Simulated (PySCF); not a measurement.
C2HF4, SMILES F[C](C(F)F)F (connectivity only; charge and spin as stated), charge +1, multiplicity 1. Atoms are numbered in the order given.

```xyz
7

F      1.3704     0.0477     1.0561
C      0.7314    -0.0506     0.0000
F      1.3704     0.0477    -1.0561
C     -0.7963    -0.3586     0.0000
F     -1.2990     0.1703     1.1024
F     -1.2990     0.1703    -1.1024
H     -0.8945    -1.4694     0.0000
```
Charge +1, spin multiplicity 1.

Geometry: B3LYP-D3(BJ)/def2-SVP. The spin state was assumed, not searched. The isomer is the one that the SMILES or the coordinates give; other isomers of the formula were not compared. The values are those of a single conformer.

Calculation: TDA-PBE/def2-SVPD in PySCF.

Vertical excitations. Isolated molecule, no solvent. State labels are in the subgroup Cs.

```
state  symmetry  energy (eV)  λ (nm)      f                          main pairs
-----  --------  -----------  ------  -----  ----------------------------------
S1           A'         3.57     348  0.012                      HOMO→LUMO 99 %
S2           A"         4.29     289  0.001                   HOMO−1→LUMO 100 %
S3           A"         4.76     260  0.000                   HOMO−2→LUMO 100 %
S4           A'         5.04     246  0.013                    HOMO−3→LUMO 99 %
S5           A"         7.55     164  0.000                   HOMO−4→LUMO 100 %
S6           A'         7.80     159  0.002                    HOMO−5→LUMO 99 %
S7           A"         8.57     145  0.004                    HOMO−7→LUMO 99 %
S8           A'         8.91     139  0.027  HOMO−8→LUMO 64 %, HOMO→LUMO+1 33 %
S9           A'         9.09     136  0.080  HOMO→LUMO+1 66 %, HOMO−8→LUMO 30 %
S10          A"         9.75     127  0.022  HOMO→LUMO+2 83 %, HOMO−6→LUMO 16 %
T1           A'         2.94     422      0                      HOMO→LUMO 99 %
T2           A"         4.24     292      0                   HOMO−1→LUMO 100 %
T3           A'         4.69     264      0                    HOMO−3→LUMO 99 %
T4           A"         4.71     263      0                   HOMO−2→LUMO 100 %
```
Triplets are in the Tamm–Dancoff approximation.
